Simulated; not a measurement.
# 1T-CdClI monolayer in a perpendicular field, part 3 of 4

Aim: how the 1T-CdClI monolayer screens a field along its normal, and what the field does to its bands. A positive field points along +c.

Plane-wave DFT, PBE-D4, built-in PAW (the session's first sound run).

So far, gap on the k-mesh (eV): step 2 (relaxing the slab) 2.42; step 4 (band structure, another cell, field 0.1 V/Å) 2.45; step 5 (band structure, another cell, field -0.1 V/Å) 2.40; step 6 (band structure, another cell, field 0.5 V/Å) 2.53; step 7 (band structure, another cell, field -0.3 V/Å) 2.35.

## (9) Same geometry, cutoff 420 eV, functional LDA

This step: plane-wave DFT, LDA, built-in PAW.

The geometry is kept and the functional is LDA; other changes against the main runs: SCF threshold 1.0e-10 → 1.0e-09 eV, k-mesh 12×12×1 → 6×6×1 and no dispersion term, which doesn't act on the electrons.

File input.yaml:

```yaml
crystal:
  lattice:
    - [4.0729050616, 0.0, 0.0]
    - [-2.0364525308, 3.5272392505, 0.0]
    - [0.0, 0.0, 21.1573609085]
  atoms:
    - { symbol: I, position: [0.6666666667, 0.3333333333, 0.4253838671] }
    - { symbol: Cd, position: [0.0, 0.0, 0.5105027184] }
    - { symbol: Cl, position: [0.3333333333, 0.6666666667, 0.5746161329] }
kpoints:
  mp_grid: { grid: [6, 6, 1] }
hamiltonian:
  xc: lda
scf:
  occupations: { method: fermi_dirac, width: 0.05 }
  convergence: { dr2_threshold: 1.0e-09 }
efield:
  axis: 3
  dipole_correction: true
  ramp_position: 0.9395
  ramp_width: 0.1035
  amplitude: 0.1
output:
  write_potential: true
  write_density: true
  volumetric_format: npy
```

The run is started by

```bash
$ dft run input.yaml --threads 4 --pin off --max-ram 6144MiB --backend cpu --events-out ev --progress --plain --runs-dir out
```

Numbers of over 12 decimals in the logs are rounded to 6 here.

The program printed:

```text
[...]
Crystal: 3 atoms, lattice volume = 303.949 Å³
Basis set: ecut = 420 eV, 5891 PW (Γ)
Bands: 27, of which v1, the nominal top of the filled ones, is band 22 counted from 1 (21 counted from 0)
Symmetry: 6 space group operations
[...]
k-points: 7 of 36 (time reversal used)
[...]
SCF iter   1: F=—  HF=-16520.455457 eV  |F-HF|=—  |Δ(HF+E_count)|=         —  Δρ=1.45e-2  dr2=1.58e0  ethr=3.10e-3  p=0.040 e·Å  D=2.39e-2 V/Å  ΔV_dip=-0.51 eV  dr2_dipole=1.05e-4  V_vac-E_F(+/−)=5.81/4.49 eV  ⟨swp⟩=12.4  Hψ=1159  notcnv=0
[...]
SCF iter  10: F=-16519.930289 eV  HF=-16519.930289 eV  |F-HF|=2.51e-10  |Δ(HF+E_count)|=   2.98e-9  Δρ=4.53e-7  dr2=5.33e-10  ethr=2.27e-12  p=-0.001 e·Å  D=-3.68e-4 V/Å  ΔV_dip=0.01 eV  dr2_dipole=1.07e-11  V_vac-E_F(+/−)=6.26/4.41 eV  ⟨swp⟩=8.7  Hψ=796  notcnv=0
SCF 1 converged in 10 iterations: F = -16519.930289 eV  dr2 = 5.33e-10
[...]
SCF converged after 10 iterations
Free energy (F): -16519.930289 eV
[...]
Internal energy: -16519.930289 eV  (E = F + TS)
E sigma→0 (E₀):  -16519.930289 eV
Fermi energy:    -1.743937 eV
Dipole field:    D = -0.000365 V/Å  (p = -0.000613 e·Å, saw-weighted, corrected)
Work function:   not extracted (applied field tilts the vacuum); planar V_es + V_field profile in the machine report
[...]
--- Band table (eV; the first three rows and the last of 7) ---
  k-point 0: bands = [... 18 lower, -4.7295, -4.4294, -2.8720, -2.8720, -0.6531, 1.6223, 2.7715, 3.6062, ... 1 higher]
  k-point 1: bands = [... 18 lower, -4.8708, -4.3209, -3.8419, -3.0465, -0.0862, 2.2437, 2.8527, 3.5043, ... 1 higher]
  k-point 2: bands = [... 18 lower, -5.1671, -4.9352, -4.0124, -3.3189, -0.0653, 2.1299, 3.3787, 4.2511, ... 1 higher]
  k-point 6: bands = [... 18 lower, -5.7432, -5.4511, -4.3058, -3.7695, 0.1791, 3.0536, 3.6733, 4.3357, ... 1 higher]
```

The job ended after 2.4 s (4 threads of AMD EPYC 7B13 (Zen 3), shared host; peak memory 0.56 GiB).

Numbers from this step:

```yaml
dipole_along_the_normal: -6.13e-4 e·Å
```

The dipole is -6.1e-4 e·Å.

## (10) Same geometry, cutoff 420 eV, functional LDA (run 2)

The same run in the opposite field.

input.yaml: that of step 9 with these lines changed.

```diff
@@ -21,3 +21,3 @@
   ramp_width: 0.1035
-  amplitude: 0.1
+  amplitude: -0.1
 output:
```

The program printed:

```text
[...]
Crystal: 3 atoms, lattice volume = 303.949 Å³
Basis set: ecut = 420 eV, 5891 PW (Γ)
Bands: 27, of which v1, the nominal top of the filled ones, is band 22 counted from 1 (21 counted from 0)
Symmetry: 6 space group operations
[...]
k-points: 7 of 36 (time reversal used)
[...]
k-point 0: bands = [... 18 lower, -4.7703, -4.4308, -2.8261, -2.8261, -0.6548, 1.6521, 3.2332, 3.2953, ... 1 higher]
  k-point 1: bands = [... 18 lower, -4.9096, -4.3168, -3.7983, -3.0026, -0.0887, 2.2586, 3.0937, 3.5106, ... 1 higher]
  k-point 2: bands = [... 18 lower, -5.2011, -4.9316, -3.9874, -3.2796, -0.0583, 2.1483, 3.5031, 4.2885, ... 1 higher]
  k-point 6: bands = [... 18 lower, -5.7528, -5.4353, -4.2993, -3.7329, 0.1915, 3.0921, 3.6967, 4.3280, ... 1 higher]
[key lines of the parts left out:]
SCF converged after 10 iterations
Free energy (F): -16519.937915 eV
Fermi energy:    -1.721698 eV
Dipole field:    D = -0.045021 V/Å  (p = -0.075624 e·Å, saw-weighted, corrected)
```

Wall time 2.3 s (4 threads); peak memory 0.57 GiB; 7.8 s of CPU time.

The dipole is -0.0756 e·Å.

## (11) Response at this level

This step: plane-wave DFT, LDA, built-in PAW; response to a field along the normal, atoms held.

The two signs of the field give the slope at this level.

This step gave:

- equivalent conductor thickness p/(ε₀AE): 4.724 Å

The induced dipole is that of a conductor 4.72 Å thick.

## (12) Same geometry, cutoff 420 eV, functional PBE

This step: plane-wave DFT, PBE, built-in PAW.

The geometry is kept and the functional is PBE; other changes against the main runs: SCF threshold 1.0e-10 → 1.0e-09 eV, k-mesh 12×12×1 → 6×6×1 and no dispersion term, which doesn't act on the electrons.

input.yaml: that of step 10 with these lines changed.

```diff
@@ -12,3 +12,3 @@
 hamiltonian:
-  xc: lda
+  xc: pbe
 scf:
@@ -21,3 +21,3 @@
   ramp_width: 0.1035
-  amplitude: -0.1
+  amplitude: 0.1
 output:
```

The program printed:

```text
[...]
Crystal: 3 atoms, lattice volume = 303.949 Å³
Basis set: ecut = 420 eV, 5891 PW (Γ)
Bands: 27, of which v1, the nominal top of the filled ones, is band 22 counted from 1 (21 counted from 0)
Symmetry: 6 space group operations
[...]
k-points: 7 of 36 (time reversal used)
[...]
k-point 0: bands = [... 18 lower, -4.5268, -4.2069, -2.6459, -2.6459, -0.1985, 2.0745, 2.8160, 3.6528, ... 1 higher]
  k-point 1: bands = [... 18 lower, -4.6620, -4.0999, -3.5925, -2.8193, 0.3413, 2.6325, 3.0216, 3.7539, ... 1 higher]
  k-point 2: bands = [... 18 lower, -4.9460, -4.6954, -3.7908, -3.0921, 0.3478, 2.5391, 3.6410, 4.4009, ... 1 higher]
  k-point 6: bands = [... 18 lower, -5.4963, -5.1914, -4.0783, -3.5498, 0.5751, 3.4179, 4.0564, 4.7441, ... 1 higher]
[key lines of the parts left out:]
SCF converged after 11 iterations
Free energy (F): -16849.280697 eV
Fermi energy:    -1.404639 eV
Dipole field:    D = -0.000042 V/Å  (p = -0.000071 e·Å, saw-weighted, corrected)
```

Run time: 2.4 s. Hardware: 4 threads; peak memory 0.58 GiB.

The dipole is -7.1e-5 e·Å.

## (13) Same geometry, cutoff 420 eV, functional PBE (run 2)

The same run in the opposite field.

input.yaml: that of step 12 with these lines changed.

```diff
@@ -21,3 +21,3 @@
   ramp_width: 0.1035
-  amplitude: 0.1
+  amplitude: -0.1
 output:
```

The program printed:

```text
[...]
Crystal: 3 atoms, lattice volume = 303.949 Å³
Basis set: ecut = 420 eV, 5891 PW (Γ)
Bands: 27, of which v1, the nominal top of the filled ones, is band 22 counted from 1 (21 counted from 0)
Symmetry: 6 space group operations
[...]
k-points: 7 of 36 (time reversal used)
[...]
k-point 0: bands = [... 18 lower, -4.5693, -4.2067, -2.5976, -2.5976, -0.1992, 2.1122, 3.2548, 3.3440, ... 1 higher]
  k-point 1: bands = [... 18 lower, -4.7025, -4.0943, -3.5464, -2.7730, 0.3399, 2.6659, 3.3486, 3.5753, ... 1 higher]
  k-point 2: bands = [... 18 lower, -4.9819, -4.6907, -3.7634, -3.0505, 0.3561, 2.5627, 3.8109, 4.3857, ... 1 higher]
  k-point 6: bands = [... 18 lower, -5.5075, -5.1740, -4.0697, -3.5111, 0.5886, 3.4588, 4.0842, 4.7409, ... 1 higher]
[key lines of the parts left out:]
SCF converged after 11 iterations
Free energy (F): -16849.288173 eV
Fermi energy:    -1.380435 eV
Dipole field:    D = -0.044455 V/Å  (p = -0.074672 e·Å, saw-weighted, corrected)
```

The job ended after 2.4 s (4 threads; peak memory 0.58 GiB; 8.2 s of CPU time).

The dipole is -0.0747 e·Å.

## (14) Response at this level

This step: plane-wave DFT, PBE, built-in PAW; response to a field along the normal, atoms held.

The induced dipole is that of a conductor 4.70 Å thick.

## (15) Same geometry, cutoff 500 eV, functional r2SCAN

This step: plane-wave DFT, r2SCAN, built-in PAW.

The geometry is kept and the functional is r2SCAN; other changes against the main runs: SCF threshold 1.0e-10 → 1.0e-09 eV, cutoff 420 → 500, k-mesh 12×12×1 → 6×6×1 and no dispersion term, which doesn't act on the electrons.

input.yaml: that of step 13 with these lines changed.

```diff
@@ -12,3 +12,3 @@
 hamiltonian:
-  xc: pbe
+  xc: r2scan
 scf:
@@ -21,3 +21,3 @@
   ramp_width: 0.1035
-  amplitude: -0.1
+  amplitude: 0.1
 output:
```

The program printed:

```text
[...]
Crystal: 3 atoms, lattice volume = 303.949 Å³
Basis set: ecut = 500 eV, 7787 PW (Γ), exchange–correlation on 120×120×640 points (64 copies of the dense FFT grid, shifted against one another)
Bands: 27, of which v1, the nominal top of the filled ones, is band 22 counted from 1 (21 counted from 0)
Symmetry: 6 space group operations
[...]
k-point 0: bands = [... 18 lower, -4.9470, -4.5720, -2.9433, -2.9433, 0.0475, 2.4505, 3.1254, 3.9217, ... 1 higher]
  k-point 1: bands = [... 18 lower, -5.0811, -4.4594, -3.8891, -3.1208, 0.5649, 2.9728, 3.3771, 4.0080, ... 1 higher]
  k-point 2: bands = [... 18 lower, -5.3621, -5.0582, -4.1382, -3.4042, 0.5310, 2.8698, 3.9802, 4.6381, ... 1 higher]
  k-point 6: bands = [... 18 lower, -5.8858, -5.5436, -4.4347, -3.8899, 0.7518, 3.7249, 4.3784, 5.0970, ... 1 higher]
[key lines of the parts left out:]
SCF converged after 11 iterations
Free energy (F): -16882.708842 eV
Fermi energy:    -1.436582 eV
Dipole field:    D = 0.002225 V/Å  (p = 0.003737 e·Å, saw-weighted, corrected)
```

Run time: 6.8 s. Hardware: 4 threads; peak memory 1.1 GiB.

The dipole is 0.00374 e·Å.

## (16) Same geometry, cutoff 500 eV, functional r2SCAN (run 2)

The same run in the opposite field.

input.yaml: that of step 15 with these lines changed.

```diff
@@ -21,3 +21,3 @@
   ramp_width: 0.1035
-  amplitude: 0.1
+  amplitude: -0.1
 output:
```

The program printed:

```text
[...]
Crystal: 3 atoms, lattice volume = 303.949 Å³
Basis set: ecut = 500 eV, 7787 PW (Γ), exchange–correlation on 120×120×640 points (64 copies of the dense FFT grid, shifted against one another)
Bands: 27, of which v1, the nominal top of the filled ones, is band 22 counted from 1 (21 counted from 0)
Symmetry: 6 space group operations
[...]
k-point 0: bands = [... 18 lower, -4.9954, -4.5697, -2.8905, -2.8905, 0.0421, 2.4857, 3.5099, 3.7601, ... 1 higher]
  k-point 1: bands = [... 18 lower, -5.1275, -4.4512, -3.8388, -3.0700, 0.5605, 2.9922, 3.7836, 3.8675, ... 1 higher]
  k-point 2: bands = [... 18 lower, -5.4037, -5.0516, -4.1068, -3.3582, 0.5387, 2.8894, 4.1308, 4.7524, ... 1 higher]
  k-point 6: bands = [... 18 lower, -5.9021, -5.5226, -4.4229, -3.8472, 0.7653, 3.7683, 4.4019, 5.0854, ... 1 higher]
[key lines of the parts left out:]
SCF converged after 11 iterations
Free energy (F): -16882.715405 eV
Fermi energy:    -1.410701 eV
Dipole field:    D = -0.041284 V/Å  (p = -0.069346 e·Å, saw-weighted, corrected)
```

The job ended after 6.8 s (4 threads; peak memory 1 GiB).

The dipole is -0.0693 e·Å.

## (17) Response at this level

This step: plane-wave DFT, r2SCAN, built-in PAW; response to a field along the normal, atoms held.

The induced dipole is that of a conductor 4.60 Å thick.

## (18) Same geometry, cutoff 420 eV, functional HSE06

This step: plane-wave DFT, HSE06, built-in PAW.

The geometry is kept and the functional is HSE06; other changes against the main runs: SCF threshold 1.0e-10 → 1.0e-09 eV, k-mesh 12×12×1 → 6×6×1 and no dispersion term, which doesn't act on the electrons.

input.yaml: that of step 16 with these lines changed.

```diff
@@ -12,3 +12,3 @@
 hamiltonian:
-  xc: r2scan
+  xc: hse06
 scf:
@@ -21,3 +21,3 @@
   ramp_width: 0.1035
-  amplitude: -0.1
+  amplitude: 0.1
 output:
```

The program printed:

```text
[...]
Crystal: 3 atoms, lattice volume = 303.949 Å³
Basis set: ecut = 420 eV, 5891 PW (Γ)
Bands: 27, of which v1, the nominal top of the filled ones, is band 22 counted from 1 (21 counted from 0)
Symmetry: 6 space group operations
[...]
k-points: 7 of 36 (time reversal used)
[...]
k-point 0: bands = [... 18 lower, -5.4935, -5.0447, -3.2869, -3.2869, 0.1892, 2.4020]
  k-point 1: bands = [... 18 lower, -5.6351, -4.9230, -4.2964, -3.4771, 0.7643, 2.9322]
  k-point 2: bands = [... 18 lower, -5.9291, -5.5829, -4.5687, -3.7845, 0.7773, 2.8804]
  k-point 6: bands = [... 18 lower, -6.5117, -6.0707, -4.9241, -4.2921, 1.0302, 3.7986]
  guard bands above this table: 3 of the run's 27 bands. The solve was not asked for them (output.publish_guard_bands: true or output.eigenvalues: true publishes all)
[key lines of the parts left out:]
Free energy (F): -16858.511347 eV
Fermi energy:    -1.531718 eV
Dipole field:    D = 0.001681 V/Å  (p = 0.002824 e·Å, saw-weighted, corrected)
```

Elapsed: 51 s, on 4 threads; peak memory 3.8 GiB; 3.1 min of CPU time.

The dipole is 0.00282 e·Å.

## (19) Same geometry, cutoff 420 eV, functional HSE06 (run 2)

The same run in the opposite field.

input.yaml: that of step 18 with these lines changed.

```diff
@@ -21,3 +21,3 @@
   ramp_width: 0.1035
-  amplitude: 0.1
+  amplitude: -0.1
 output:
```

The program printed:

```text
[...]
Crystal: 3 atoms, lattice volume = 303.949 Å³
Basis set: ecut = 420 eV, 5891 PW (Γ)
Bands: 27, of which v1, the nominal top of the filled ones, is band 22 counted from 1 (21 counted from 0)
Symmetry: 6 space group operations
[...]
k-points: 7 of 36 (time reversal used)
[...]
--- Band table (eV; the first three rows and the last of 7) ---
  k-point 0: bands = [... 18 lower, -5.5443, -5.0381, -3.2323, -3.2323, 0.1843, 2.4556]
  k-point 1: bands = [... 18 lower, -5.6839, -4.9111, -4.2435, -3.4246, 0.7594, 3.0122]
  k-point 2: bands = [... 18 lower, -5.9731, -5.5747, -4.5327, -3.7366, 0.7859, 2.9085]
  k-point 6: bands = [... 18 lower, -6.5320, -6.0478, -4.9081, -4.2470, 1.0454, 3.8460]
[...]
[key lines of the parts left out:]
Free energy (F): -16858.518061 eV
Fermi energy:    -1.506349 eV
Dipole field:    D = -0.041632 V/Å  (p = -0.069931 e·Å, saw-weighted, corrected)
```

The job ended after 44 s (4 threads; peak memory 3.8 GiB).

The dipole is -0.0699 e·Å.

## (20) Side by side

Times are for 4 threads of AMD EPYC 7B13 (Zen 3), shared host. The series side by side:

```tsv
no.	functional	field	dipole along the normal (e·Å)	time	memory (GiB)
1	lda	0.1 V/Å	-6.13e-4	2.4 s	0.56
2	lda	-0.1 V/Å	-0.07562	2.3 s	0.57
3	pbe	0.1 V/Å	-7.11e-5	2.4 s	0.58
4	pbe	-0.1 V/Å	-0.07467	2.4 s	0.58
5	r2scan	0.1 V/Å	0.003737	6.8 s	1.1
6	r2scan	-0.1 V/Å	-0.06935	6.8 s	1.0
7	hse06	0.1 V/Å	0.002824	51 s	3.8
8	hse06	-0.1 V/Å	-0.06993	44 s	3.8
```

## (21) Response at this level

This step: plane-wave DFT, HSE06, built-in PAW; response to a field along the normal, atoms held.

The induced dipole is that of a conductor 4.58 Å thick.

(Part 3 of 4 ends here.)

[Logs are printed without paths, hosts, clocks, repeated set-up lines and the standing remarks that a program may print on its own settings, such as how far it seeks lower states.]

[Hosts, paths, dates, database ids (printed as entryN), source tags and the programs' standing remarks are cut or masked in the printed files.]

[Maps of the electrostatic potential energy from the program leave out the sawtooth potential of an applied field or a dipole correction, so their vacuum need not be flat; planar profiles and work functions include it.]
